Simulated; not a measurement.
## Variants of one calculation on Pt (P6_3/mmc, 4 atoms in the cell)

```
CELL_PARAMETERS angstrom
      2.78571     0.00000     0.00000
     -1.39285     2.41250     0.00000
      0.00000     0.00000     8.96304
ATOMIC_POSITIONS crystal
  Pt 0.00000 0.00000 0.00000
  Pt 0.00000 0.00000 0.50000
  Pt 0.33333 0.66667 0.25000
  Pt 0.66667 0.33333 0.75000
```

Base run A: PBE, self-consistent single point.

Its settings: basis.ecutwfc = 420 eV; kpoints.mp_grid.grid = 18 18 5; hamiltonian.xc = pbe; hamiltonian.pseudopotentials = {kind: paw} (the program's default PAW files); scf.occupations.method = fermi_dirac; scf.occupations.width = 0.136 eV.

The starting cell was generated: these elements placed on a structure prototype, without a prior relaxation; it need not be a known phase or ordering of this composition. Spin polarisation is off. In the base run, with a pressure of about 12 GPa the cell is away from its equilibrium volume at this level. The program's pressure includes its estimate of the finite-basis (Pulay) stress.

ΔF is the free energy per atom less that of run A. 

Run A gave: pressure (GPa) 12.04; k-points 111; valence electrons 72.

Runs:
- B: scf.occupations.width: 0.136 eV → 0.025 eV
- C: scf.convergence.dr2_threshold: default (1e-07 eV) → 0.0001 eV
- D: scf.occupations.method: fermi_dirac → cold; scf.occupations.width: 0.136 eV → 0.3 eV
- E: kpoints.mp_grid.grid: 18 18 5 → 21 21 6; scf.occupations.width: 0.136 eV → 0.3 eV
- F: 1 x 1 x 2 supercell, mesh divided and rounded up; kpoints.mp_grid.grid: 18 18 5 → 18 18 3
- G: scf.mixing.algorithm: default (the program chose MSR1) → anderson; scf.mixing.beta: default → 0.3
- H: scf.algorithm: default → direct_min
- I: scf.mixing.algorithm: default (the program chose MSR1) → anderson

Task: What does run D change against A?

Result: The free energy goes up by 51.7 meV/atom and the pressure goes from 12.04 to 11.28 GPa.

Task: What does run E change against A?

Result: The free energy falls by 156 meV/atom and the pressure goes from 12.04 to 13.67 GPa.

| run | ΔF (meV/atom) | pressure (GPa) | k-points | valence electrons |
|---|---|---|---|---|
| A | 0.00 | 12.04 | 111 | 72 |
| B | 52.0 | 11.28 | 111 | 72 |
| C | 0.00 | 12.04 | 111 | 72 |
| D | 51.7 | 11.28 | 111 | 72 |
| E | -155.9 | 13.67 | 192 | 72 |
| F | 0.06 | 12.03 | 74 | 144 |
| G | 0.00 | 12.04 | 111 | 72 |
| H | 0.00 | 12.04 | 111 | 72 |
| I | 0.00 | 12.04 | 111 | 72 |

Keys are those of the program.
